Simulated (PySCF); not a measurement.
Gas-phase reaction: 3 BH3 + 2 N2 = 3 HBNH + NH3

Method: PySCF energies (xtb for GFN2) plus ideal-gas RRHO corrections (1 bar). † marks an energy on the PBE0/def2-TZVP geometry and frequencies; other levels use their own. MP2 freezes the core. 6-31G* has spherical d functions here. All species are closed-shell singlets. B3LYP is the form with VWN-RPA correlation. HBNH: computed as isolated molecules; such fragments, hydroxides, amides, oligomers or adducts are transient or little studied in the gas. MP2 isn't extrapolated to the basis-set limit.

| level | ΔH°(298 K), kJ |
|---|---|
| B3LYP/6-31G* | -131 |
| GFN2-xTB | -465 |
| HF/6-31G* | (withheld) |
| MP2/def2-TZVPP† | (withheld) |
| PBE/def2-TZVP† | -253 |
| PBE0/def2-TZVP | -231 |
| r2SCAN/def2-TZVP† | (withheld) |
| LDA/def2-TZVP† | -401 |
| ωB97M-V/def2-TZVP† | (withheld) |

Task: What belongs in the gaps?

Result: 
- HF/6-31G*, ΔH°(298 K), kJ: 47
- MP2/def2-TZVPP†, ΔH°(298 K), kJ: -197
- r2SCAN/def2-TZVP†, ΔH°(298 K), kJ: -235
- ωB97M-V/def2-TZVP†, ΔH°(298 K), kJ: -203
